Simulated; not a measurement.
Molecule: C₂H₂, charge 0, multiplicity 1. SMILES: [CH2][C]
Geometry: optimised at B3LYP-D3(BJ)/def2-TZVP.

Property: vertical ionisation energy (to the doublet state of charge +1; each state is the SCF solution reached for its spin; the UHF <S^2> is 0.98 for the doublet (pure: 0.75); for the doublet T1 is 0.057; for the singlet the Hartree-Fock reference is unstable and T1 is 0.017), in eV. Cores are frozen in the correlated levels unless marked. Open shells are spin-unrestricted. No spin-orbit coupling. No relativistic terms. CBS(X,Y): correlation extrapolated as X^-3; Hartree-Fock from the larger set.

```csv
level,program,vertical ionisation energy (eV)
BHLYP/def2-TZVPD,unnamed code,11.20
CAM-B3LYP/def2-TZVPD,unnamed code,11.39
wB97M-V/def2-TZVPD,unnamed code,?
B2PLYP/def2-TZVPD,unnamed code,11.43
SCS-MP2/aug-cc-pVDZ,unnamed code,11.44
SCS-MP2/aug-cc-pVTZ,unnamed code,11.66
SCS-MP2/def2-TZVPPD,unnamed code,11.62
CCSD/aug-cc-pVDZ,unnamed code,11.13
CCSD/aug-cc-pVTZ,unnamed code,?
CCSD/def2-TZVPPD,unnamed code,11.25
CCSD/def2-QZVPPD,unnamed code,?
"CCSD(T)/CBS(def2-TZVPPD,def2-QZVPPD)",unnamed code,?
```

**Question.** Fill in the missing entries.

**Answer.** 
- wB97M-V/def2-TZVPD, vertical ionisation energy (eV): 11.42
- CCSD/aug-cc-pVTZ, vertical ionisation energy (eV): 11.27
- CCSD/def2-QZVPPD, vertical ionisation energy (eV): 11.29
- CCSD(T)/CBS(def2-TZVPPD,def2-QZVPPD), vertical ionisation energy (eV): 11.37
